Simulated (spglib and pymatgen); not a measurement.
Space group Cmcm (No. 63); a = 6.124 Å, b = 9.129 Å, c = 10.708 Å, α = β = γ = 90.00°

```json
[
 {"atom": "K", "site": "4c", "symmetry": "m2m", "x": "0.0000", "y": "0.2023", "z": "0.2500"},
 {"atom": "K", "site": "8f", "symmetry": "m..", "x": "0.0000", "y": "0.1499", "z": "0.5725"},
 {"atom": "Ni", "site": "4c", "symmetry": "m2m", "x": "0.0000", "y": "0.5659", "z": "0.2500"},
 {"atom": "Ni", "site": "4b", "symmetry": "2/m..", "x": "0.0000", "y": "0.5000", "z": "0.0000"},
 {"atom": "O", "site": "16h", "symmetry": "1", "x": "0.2982", "y": "0.0663", "z": "0.1156"}
]
```

Task: Describe the stacking of atomic layers parallel to (100) and the surface mesh of an ideal cut.

Result: Surface mesh 9.129 Å × 10.708 Å, angle 90.0°, area 97.76 Å². The stacking repeats (up to a lateral shift) every 3.062 Å. Layers (atoms within 0.1 Å grouped), per mesh:

```tsv
layer	height (Å)	atoms	gap to next (Å)
1	0.00	O4	0.59
2	0.59	O4	1.24
3	1.83	K6 Ni4	1.24
```

Structure: Materials Project mp-27565, relaxed with DFT. (spglib and pymatgen; tolerance 0.01 Å.)
